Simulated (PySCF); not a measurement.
Computed shifts of a molecule C2H5NO2Si, KT2/pcSseg-1 (PySCF), GIAO, gas phase, atoms alike by connectivity averaged where their shifts nearly agree, in ppm (number of nuclei): ¹³C: 157.6 (1), 94.5 (1). ¹⁵N: 248.8 (1). ²⁹Si: -31.4 (1). ¹H: 7.74 (1), 6.24 (1), 5.68 (1), 5.65 (1), 5.36 (1). References: ¹³C against TMS (σ = 185.1 ppm); ¹⁵N against NH3 (σ = 266.2 ppm); ²⁹Si against TMS (σ = 361.9 ppm); ¹⁷O against H2O (σ = 330.4 ppm); ¹H against TMS (σ = 31.47 ppm), references at their B3LYP-D3(BJ)/def2-TZVP geometries, non-relativistic. Geometry optimised at B3LYP-D3(BJ)/def2-SVP. The values are those of a single conformer.

Problem. Identify the compound among the candidates.
A. N[SiH]1OC=CO1
B. CN=C1O[SiH2]O1
C. C1=N[SiH2]OCO1
D. C=C1O[SiH](N)O1

Solution. C, C1=N[SiH2]OCO1
